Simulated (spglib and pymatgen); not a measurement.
## InGa₂Cl₇ in Pna2₁

Space group Pna2₁ (No. 33); a = 12.0412 Å, b = 9.0261 Å, c = 10.6731 Å, α = β = γ = 90.00°

| atom | site | symmetry | x | y | z |
|---|---|---|---|---|---|
| In | 4a | 1 | 0.1085 | 0.3660 | 0.8754 |
| Ga | 4a | 1 | 0.3837 | 0.3811 | 0.2420 |
| Ga | 4a | 1 | 0.1770 | 0.4341 | 0.5010 |
| Cl | 4a | 1 | 0.2547 | 0.2616 | 0.3680 |
| Cl | 4a | 1 | 0.4879 | 0.1975 | 0.1869 |
| Cl | 4a | 1 | 0.1604 | 0.6313 | 0.3853 |
| Cl | 4a | 1 | 0.2099 | 0.9572 | 0.1561 |
| Cl | 4a | 1 | 0.2907 | 0.4836 | 0.0937 |
| Cl | 4a | 1 | 0.0315 | 0.0362 | 0.8640 |
| Cl | 4a | 1 | 0.0199 | 0.3380 | 0.5549 |

**Question.** Generate every atomic position in the conventional cell.

**Answer.** 40 atoms, in fractional coordinates:

```tsv
atom	x	y	z
In	0.1085	0.3660	0.8754
In	0.3915	0.8660	0.3754
In	0.6085	0.1340	0.8754
In	0.8915	0.6340	0.3754
Ga	0.1163	0.8811	0.7420
Ga	0.3837	0.3811	0.2420
Ga	0.6163	0.6189	0.7420
Ga	0.8837	0.1189	0.2420
Ga	0.1770	0.4341	0.5010
Ga	0.3230	0.9341	0.0010
Ga	0.6770	0.0659	0.5010
Ga	0.8230	0.5659	0.0010
Cl	0.2453	0.7616	0.8680
Cl	0.2547	0.2616	0.3680
Cl	0.7453	0.7384	0.8680
Cl	0.7547	0.2384	0.3680
Cl	0.0121	0.6975	0.6869
Cl	0.4879	0.1975	0.1869
Cl	0.5121	0.8025	0.6869
Cl	0.9879	0.3025	0.1869
Cl	0.1604	0.6313	0.3853
Cl	0.3396	0.1313	0.8853
Cl	0.6604	0.8687	0.3853
Cl	0.8396	0.3687	0.8853
Cl	0.2099	0.9572	0.1561
Cl	0.2901	0.4572	0.6561
Cl	0.7099	0.5428	0.1561
Cl	0.7901	0.0428	0.6561
Cl	0.2093	0.9836	0.5937
Cl	0.2907	0.4836	0.0937
Cl	0.7093	0.5164	0.5937
Cl	0.7907	0.0164	0.0937
Cl	0.0315	0.0362	0.8640
Cl	0.4685	0.5362	0.3640
Cl	0.5315	0.4638	0.8640
Cl	0.9685	0.9638	0.3640
Cl	0.0199	0.3380	0.5549
Cl	0.4801	0.8380	0.0549
Cl	0.5199	0.1620	0.5549
Cl	0.9801	0.6620	0.0549
```

The structure is the DFT-relaxed one (GGA, GGA+U or r2SCAN) of Materials Project entry mp-571379. (spglib and pymatgen; tolerance 0.01 Å.)
